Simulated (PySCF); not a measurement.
Gas-phase reaction: 4 NH2 + i-Si4H10 = 3 H3SiNH2 + HSiNH2

Method: PySCF energies plus ideal-gas RRHO corrections (1 bar). † marks an energy on the PBE0/def2-TZVP geometry and frequencies; other levels use their own. MP2 freezes the core. 6-31G* has spherical d functions here. Open shells (unrestricted): NH2 (multiplicity 2); the rest are closed-shell singlets. B3LYP is the form with VWN-RPA correlation. H3SiNH2, HSiNH2: computed as isolated molecules; such fragments, hydroxides, amides, oligomers or adducts are transient or little studied in the gas. MP2 isn't extrapolated to the basis-set limit; its ΔH°(298 K) is -915.0 kJ in def2-SVP and -974.2 kJ in def2-TZVPP. The harmonic model lacks anharmonicity and excited electronic states, which grow with temperature; levels with a mode under 35 cm⁻¹ are left out. Internal rotation in i-Si4H10, H3SiNH2, HSiNH2 is treated as a harmonic vibration of one conformer, which makes the entropy rough.

```csv
level,"ΔE electronic, kJ","ΔH°(298 K), kJ","ΔS°(298 K), J/K","ΔG°(1800 K), kJ"
B3LYP/def2-TZVP†,-936,-889,-149,-591
HF/6-31G*,-632,-583,-148,-285
MP2/def2-SVP†,-962,-915,-149,-617
MP2/def2-TZVPP†,-1021,-974,-149,-676
PBE/def2-SVP,-928,-881,-156,-573
r2SCAN/def2-TZVP†,-882,-834,-149,-537
```
ΔH° is lowest at MP2/def2-TZVPP† and highest at HF/6-31G*. No reference value is set beside these.
